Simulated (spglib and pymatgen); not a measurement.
**Rb₂SbBr₆: a form to analyse**

This cell was written in a non-standard basis with a shifted origin.

```
Rb2SbBr6
1.0
    5.37938     0.00000     5.37938
    0.00000     5.37938     5.37938
   -5.37938     0.00000     5.37938
Br Rb Sb
6 2 1
Cartesian
 -2.85344   4.01689  11.03978
 -0.16160   4.01689  13.73162
  2.52594   1.32505   8.35224
 -0.16590   4.01689   8.35224
  2.52594   4.01689  11.04408
 -2.85344   1.32935   8.35224
 -0.16375   1.32720   5.66255
 -0.16375   1.32720  11.04193
 -2.85344   4.01689   8.35224
```

Q: Reduce this cell to its standard setting and name the space group.

A: Cubic, point group m-3m, Pearson symbol cF36; the primitive cell holds 9 atoms. Sites, in one of the equivalent choices of origin:

Space group Fm-3m (No. 225); a = b = c = 10.759 Å, α = β = γ = 90.00°

| atom | site | symmetry | x | y | z |
|---|---|---|---|---|---|
| Rb | 8c | -43m | 0.2500 | 0.2500 | 0.2500 |
| Sb | 4b | m-3m | 0.5000 | 0.5000 | 0.5000 |
| Br | 24e | 4m.m | 0.0000 | 0.0000 | 0.2502 |

Structure: Materials Project mp-866668, relaxed with DFT. (spglib and pymatgen; tolerance 0.01 Å.)
